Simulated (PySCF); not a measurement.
Gas-phase reaction: N2 + 2 H2SiNH + 2 SiCl2 + 5 H2 ⇌ 4 SiH2ClNH2

Computed with PySCF and rigid-rotor harmonic-oscillator thermochemistry at 1 bar. † marks an energy on the PBE0/def2-TZVP geometry and frequencies; other levels use their own. CCSD(T) freezes the core. All species are closed-shell singlets. H2SiNH, SiH2ClNH2: computed as isolated molecules; such fragments, hydroxides, amides, oligomers or adducts are transient or little studied in the gas. CCSD(T) isn't extrapolated to the basis-set limit. Warning, large T1 diagnostic: H2SiNH (CCSD(T)/def2-SVP†).

CCSD(T)/def2-SVP† gives ΔH°(298 K) = -894 kJ.

Problem. What do BLYP/def2-TZVP†, PBE0/def2-TZVP, PBE0/def2-QZVP† give?

Solution. BLYP/def2-TZVP†: -774 kJ; PBE0/def2-TZVP: -1025 kJ; PBE0/def2-QZVP†: -1038 kJ. For scale, ΔH°(298 K) is -894 kJ at this level, -969 kJ at ωB97M-V/def2-TZVP†, and runs from -1130 to -774 kJ over the 20 levels computed.
